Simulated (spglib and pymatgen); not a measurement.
Simulated powder pattern, Cu Kα, λ = 1.54184 Å (kinematic, ideal powder, no thermal factors, no anomalous dispersion; the 14 strongest lines at most, above 1 %, up to 2θ = 90°):

| 2θ (°) | I/Imax (%) |
|---|---|
| 15.31 | 1.7 |
| 25.12 | 100 |
| 29.55 | 1.1 |
| 35.83 | 20 |
| 44.26 | 44 |
| 51.57 | 14 |
| 58.20 | 19 |
| 64.38 | 4.7 |
| 70.26 | 22 |
| 75.93 | 2.2 |
| 81.46 | 11 |
| 86.91 | 6.4 |

Question: Pick the candidate that matches the pattern.
A) SrP2, P2₁/c (No. 14), a = 6.1540 Å, b = 11.9439 Å, c = 7.4893 Å, α = γ = 90.00°, β = 126.74°
B) Ba3Sr, Fm-3m (No. 225), a = b = c = 10.0256 Å, α = β = γ = 90.00°
C) BaP2, P2₁/c (No. 14), a = 6.4433 Å, b = 12.3067 Å, c = 7.7644 Å, α = γ = 90.00°, β = 126.64°
D) BaSr, Cmmm (No. 65), a = 5.0172 Å, b = 6.9314 Å, c = 6.9208 Å, α = β = γ = 90.00°

Answer: B, Ba3Sr, Fm-3m (No. 225), a = b = c = 10.0256 Å, α = β = γ = 90.00°

Other candidates: SrP2, DFT-relaxed, Materials Project mp-1105302; BaSr, DFT-relaxed, Materials Project mp-1227725; BaP2, DFT-relaxed, Materials Project mp-1105095.

Structure: Materials Project mp-1183330, relaxed with DFT. By spglib and pymatgen, symprec 0.01 Å.
